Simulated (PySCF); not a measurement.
Gas-phase reaction: Al + N + H₂ + Cl₂ = AlCl₂NH₂

Energies from PySCF, thermal terms from the rigid-rotor harmonic-oscillator model, ideal gas at 1 bar. † marks an energy on the PBE0/def2-TZVP geometry and frequencies. CCSD(T) freezes the core. Open shells (unrestricted): Al (multiplicity 2, electronic degeneracy 6), N (multiplicity 4); the rest are closed-shell singlets. Spin-orbit splitting is ignored; it lowers the true energy and changes the entropy of Al. B3LYP is the form with VWN-RPA correlation. AlCl₂NH₂: computed as isolated molecules; such fragments, hydroxides, amides, oligomers or adducts are transient or little studied in the gas. CCSD(T) isn't extrapolated to the basis-set limit; its ΔH°(298 K) is -1228.6 kJ in def2-SVP and -1259.2 kJ in def2-TZVPP. The harmonic model lacks anharmonicity and excited electronic states, which grow with temperature; levels with a mode under 35 cm⁻¹ are left out.

ΔH° and ΔS° at 298 K: B3LYP/def2-TZVP† -1262 kJ, -348 J/K; BLYP/def2-TZVP† -1242 kJ, -348 J/K; CCSD(T)/def2-SVP† -1229 kJ, -348 J/K; HF/def2-TZVP† -1008 kJ, -348 J/K.

Question: With the heat capacities included, give log10 K (1 bar) at 500, 800, 1000, 1600, 2500 K from B3LYP/def2-TZVP†, BLYP/def2-TZVP†, CCSD(T)/def2-SVP†, HF/def2-TZVP†.

Answer: 
```tsv
T (K)	B3LYP/def2-TZVP†	BLYP/def2-TZVP†	CCSD(T)/def2-SVP†	HF/def2-TZVP†
500	113.6	111.5	110.1	87.0
800	64.0	62.7	61.8	47.4
1000	47.5	46.4	45.7	34.2
1600	22.8	22.1	21.7	14.4
2500	8.0	7.6	7.3	2.7
```
